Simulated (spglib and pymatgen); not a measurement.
# SiBr4 in P2₁/c

```cif
data_Br16Si4
_chemical_formula_sum 'Si4 Br16'
_space_group_name_H-M_alt 'P21/c'
_space_group_IT_number 14
_space_group_name_Hall '-P 2ybc'
_cell_length_a 10.40613
_cell_length_b 6.82305
_cell_length_c 10.57487
_cell_angle_alpha 90.000
_cell_angle_beta 102.906
_cell_angle_gamma 90.000
loop_
_atom_site_label
_atom_site_type_symbol
_atom_site_symmetry_multiplicity
_atom_site_Wyckoff_symbol
_atom_site_fract_x
_atom_site_fract_y
_atom_site_fract_z
_atom_site_occupancy
Si1 Si 4 e 0.24944 0.07546 0.14299 1
Br1 Br 4 e 0.08384 0.92685 0.20001 1
Br2 Br 4 e 0.70151 0.07886 0.02225 1
Br3 Br 4 e 0.42165 0.07363 0.30653 1
Br4 Br 4 e 0.19376 0.37963 0.08847 1
```

Question: Describe the stacking of atomic layers parallel to (010) and the surface mesh of an ideal cut.

Answer: Surface mesh 10.406 Å × 10.575 Å, angle 102.9°, area 107.26 Å². The stacking repeats (up to a lateral shift) every 6.823 Å. Layers (atoms within 0.1 Å grouped), per mesh:

| layer | height (Å) | atoms | gap to next (Å) |
|---|---|---|---|
| 1 | 0.00 | Br | 0.31 |
| 2 | 0.31 | Br3 Si | 1.03 |
| 3 | 1.33 | Br3 Si | 0.31 |
| 4 | 1.64 | Br | 1.77 |
| 5 | 3.41 | Br | 0.31 |
| 6 | 3.72 | Br3 Si | 1.03 |
| 7 | 4.75 | Br3 Si | 0.31 |
| 8 | 5.05 | Br | 1.77 |

The structure is the DFT-relaxed one (GGA, GGA+U or r2SCAN) of Materials Project entry mp-574086. Analysis: spglib and pymatgen, 0.01 Å.
